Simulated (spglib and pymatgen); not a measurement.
The cell below is in an arbitrary setting: basis, origin, orientation and order of atoms are not standard.

```yaml
crystal:
  lattice:
    - [3.17720, -0.28169, -7.82146]
    - [-2.03730, -8.13867, 0.98014]
    - [-2.16810, -1.75218, -2.84862]
  atoms:
    - { symbol: Cu, position: [0.64537, 0.13108, 0.70716] }
    - { symbol: Cu, position: [0.31204, 0.46441, 0.70716] }
    - { symbol: Cu, position: [0.97871, 0.79774, 0.20716] }
    - { symbol: Mg, position: [0.97871, 0.55620, 0.94870] }
    - { symbol: Mg, position: [0.73717, 0.79774, 0.94870] }
    - { symbol: Mg, position: [0.22025, 0.03928, 0.22408] }
    - { symbol: Y, position: [0.56451, 0.38354, 0.03556] }
    - { symbol: Y, position: [0.39291, 0.79774, 0.79296] }
    - { symbol: Y, position: [0.97871, 0.21194, 0.79296] }
```

Task: Determine the space group and list the independent atoms.

Result: Hexagonal, point group -6m2, Pearson symbol hP9; the primitive cell holds 9 atoms. Sites, in one of the equivalent choices of origin:

Space group P-62m (No. 189); a = b = 7.4474 Å, c = 3.9857 Å, α = β = 90.00°, γ = 120.00°

| atom | site | symmetry | x | y | z |
|---|---|---|---|---|---|
| Y | 3f | m2m | 0.0000 | 0.5858 | 0.0000 |
| Mg | 3g | m2m | 0.7585 | 0.7585 | 0.5000 |
| Cu | 2d | -6.. | 0.3333 | 0.6667 | 0.5000 |
| Cu | 1a | -62m | 0.0000 | 0.0000 | 0.0000 |

Coordinates from mp-13171 of the Materials Project (computed, not measured). (spglib and pymatgen; tolerance 0.01 Å.)
